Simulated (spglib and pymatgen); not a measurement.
A powder of YB2Rh3 is hexagonal.

Simulated powder pattern, Mo Kα, λ = 0.71073 Å (kinematic, ideal powder, no thermal factors, no anomalous dispersion; the 18 strongest lines at most, above 1 %, up to 2θ = 45°):

```json
[
 {"2θ (°)": "12.96", "I/Imax (%)": "21"},
 {"2θ (°)": "15.67", "I/Imax (%)": "60"},
 {"2θ (°)": "17.57", "I/Imax (%)": "100"},
 {"2θ (°)": "20.03", "I/Imax (%)": "39"},
 {"2θ (°)": "21.90", "I/Imax (%)": "36"},
 {"2θ (°)": "26.10", "I/Imax (%)": "12"},
 {"2θ (°)": "26.76", "I/Imax (%)": "27"},
 {"2θ (°)": "29.59", "I/Imax (%)": "12"},
 {"2θ (°)": "30.68", "I/Imax (%)": "21"},
 {"2θ (°)": "31.63", "I/Imax (%)": "35"},
 {"2θ (°)": "33.43", "I/Imax (%)": "8.0"},
 {"2θ (°)": "34.62", "I/Imax (%)": "12"},
 {"2θ (°)": "35.57", "I/Imax (%)": "12"},
 {"2θ (°)": "38.01", "I/Imax (%)": "6.3"},
 {"2θ (°)": "40.70", "I/Imax (%)": "17"},
 {"2θ (°)": "41.15", "I/Imax (%)": "6.6"},
 {"2θ (°)": "43.15", "I/Imax (%)": "6.9"},
 {"2θ (°)": "44.65", "I/Imax (%)": "11"}
]
```

Q: Assign Miller indices and find the cell.

A: Centring P, a = b = 5.3736 Å, c = 3.1482 Å, α = β = 90.00°, γ = 120.00°. Lines: 12.96° (0001), 15.67° (1 0 -1 1), 17.57° (2 0 -2 0), 20.03° (1 1 -2 1), 21.90° (2 0 -2 1), 26.10° (0002), 26.76° (2 1 -3 1), 29.59° (3 0 -3 1), 30.68° (2 2 -4 0), 31.63° (2 0 -2 2), 33.43° (2 2 -4 1), 34.62° (3 1 -4 1), 35.57° (4 0 -4 0), 38.01° (4 0 -4 1), 40.70° (2 2 -4 2), 41.15° (3 2 -5 1), 43.15° (4 1 -5 1), 44.65° (4 0 -4 2). The structure behind the pattern has space group P6/mmm (No. 191); the lines alone need not fix it.

Coordinates from mp-1024941 of the Materials Project (computed, not measured). (spglib and pymatgen; tolerance 0.01 Å.)
